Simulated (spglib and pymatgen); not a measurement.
```
CELL_PARAMETERS angstrom
      1.63484    -8.23708     0.00000
      1.63484     8.23708     0.00000
      0.00000     0.00000     5.16158
ATOMIC_POSITIONS crystal
  Mg 0.11044 0.88956 0.25000
  Mg 0.88956 0.11044 0.75000
  Mg 0.77521 0.22479 0.25000
  Mg 0.22479 0.77521 0.75000
  Sc 0.44269 0.55731 0.25000
  Sc 0.55731 0.44269 0.75000
```

**Question.** Give the reciprocal lattice vectors (with 2π) and the volume of the Brillouin zone.

**Answer.** rows in 1/Å:
```
 1.9217  -0.3814   0.0000
 1.9217   0.3814   0.0000
 0.0000   0.0000   1.2173
```

Zone volume 1.784 Å⁻³.

**Question.** How many irreducible k-points remain of a Γ-centred 7×7×5 mesh, with time reversal?

**Answer.** 48 of 245.

The structure is the DFT-relaxed one (GGA, GGA+U or r2SCAN) of Materials Project entry mp-1185774. Analysis: spglib and pymatgen, 0.01 Å.
